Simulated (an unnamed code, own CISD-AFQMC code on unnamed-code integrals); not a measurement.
H3Al2, SMILES `[AlH-][AlH2]` (singlet; the order of the spin states depends on the level) (charge -1, multiplicity 1). This singlet lies 0.13 eV below the relaxed triplet at the level frozen-core CCSD(T)/aug-cc-pVTZ // B3LYP-D3(BJ)/def2-TZVPD (unnamed code); other levels give the other order.

Z-matrix (Å, degrees):
```
Al
H 1 1.6415
H 1 1.6419 2 105.09
Al 1 2.5930 2 122.09 3 144.77
H 4 1.6545 1 110.67 2 109.98
```
Charge -1, spin multiplicity 1.

Frozen-core energies in aug-cc-pVDZ from the unnamed code at a geometry from B3LYP-D3(BJ)/def2-TZVPD; the HF reference has <S^2> = 0.00 (restricted, and unstable towards unrestricted orbitals) and the T1 diagnostic is 0.027.

| level | energy (Ha) | difference from CCSDT(Q) (mHa) |
|---|---|---|
| HF | -485.53446 | 203.65 |
| MP2 | -485.68553 | 52.58 |
| CCSD | -485.72878 | 9.33 |
| CCSD(T) | -485.73589 | 2.22 |
| CCSDT | -485.73756 | 0.55 |
| phaseless AFQMC, CISD trial (own CISD-AFQMC code on the unnamed code integrals; ±0.21 mHa) | -485.73676 | 1.35 |
| CCSDT(Q) | -485.73811 | 0.00 |
